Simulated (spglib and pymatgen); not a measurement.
Here is the system:

```
CELL_PARAMETERS angstrom
     11.00103     0.00000     0.00000
      0.00000     4.64490     0.00000
      0.00000     0.00000    11.93454
ATOMIC_POSITIONS crystal
  Ba 0.74659 0.75000 0.80844
  Ba 0.25341 0.25000 0.19156
  Ba 0.75341 0.25000 0.30844
  Ba 0.24659 0.75000 0.69156
  Ag 0.05863 0.25000 0.45244
  Ag 0.94137 0.75000 0.54756
  Ag 0.44137 0.75000 0.95244
  Ag 0.55863 0.25000 0.04756
  Ag 0.94388 0.75000 0.08282
  Ag 0.05612 0.25000 0.91718
  Ag 0.55612 0.25000 0.58282
  Ag 0.44388 0.75000 0.41718
  Te 0.81645 0.25000 0.02185
  Te 0.18355 0.75000 0.97815
  Te 0.68355 0.75000 0.52185
  Te 0.31645 0.25000 0.47815
  Te 0.51910 0.75000 0.18718
  Te 0.48090 0.25000 0.81282
  Te 0.98090 0.25000 0.68718
  Te 0.01910 0.75000 0.31282
```

Task: Find the space group, the conventional cell and the occupied Wyckoff positions.

Result: Orthorhombic, point group mmm, Pearson symbol oP20; the primitive cell holds 20 atoms. Sites, in one of the equivalent choices of origin:

Space group Pnma (No. 62); a = 11.0010 Å, b = 4.6449 Å, c = 11.9345 Å, α = β = γ = 90.00°

```tsv
atom	site	symmetry	x	y	z
Ba	4c	.m.	0.2534	0.2500	0.1916
Ag	4c	.m.	0.0586	0.2500	0.4524
Ag	4c	.m.	0.0561	0.2500	0.9172
Te	4c	.m.	0.3165	0.2500	0.4781
Te	4c	.m.	0.0191	0.7500	0.3128
```

The structure is the DFT-relaxed one (GGA, GGA+U or r2SCAN) of Materials Project entry mp-18501. Analysis: spglib and pymatgen, 0.01 Å.
